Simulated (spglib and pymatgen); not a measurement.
Space group Fm-3m (No. 225); a = b = c = 6.587 Å, α = β = γ = 90.00°

| atom | site | symmetry | x | y | z |
|---|---|---|---|---|---|
| Li | 8c | -43m | 0.2500 | 0.2500 | 0.2500 |
| Li | 4b | m-3m | 0.5000 | 0.5000 | 0.5000 |
| In | 4a | m-3m | 0.0000 | 0.0000 | 0.0000 |

All In atoms are moved by 0.15 Å along [100], the rest is kept.

**Question.** What space group results, and how do the sites split?

**Answer.** Tetragonal, point group 4mm (order 8, from 48), Pearson symbol tI8. Geometry alone; nothing is said of energy. Sites in one of the equivalent settings:

Space group I4mm (No. 107); a = 4.658 Å, b = 4.658 Å, c = 6.587 Å, α = 90.00°, β = 90.00°, γ = 90.00°

| atom | site | symmetry | x | y | z |
|---|---|---|---|---|---|
| Li | 4b | 2mm. | 0.0000 | 0.5000 | 0.2500 |
| Li | 2a | 4mm | 0.0000 | 0.0000 | 0.5000 |
| In | 2a | 4mm | 0.0000 | 0.0000 | 0.0228 |

The structure is the DFT-relaxed one (GGA, GGA+U or r2SCAN) of Materials Project entry mp-867226. Analysis: spglib and pymatgen, 0.01 Å.
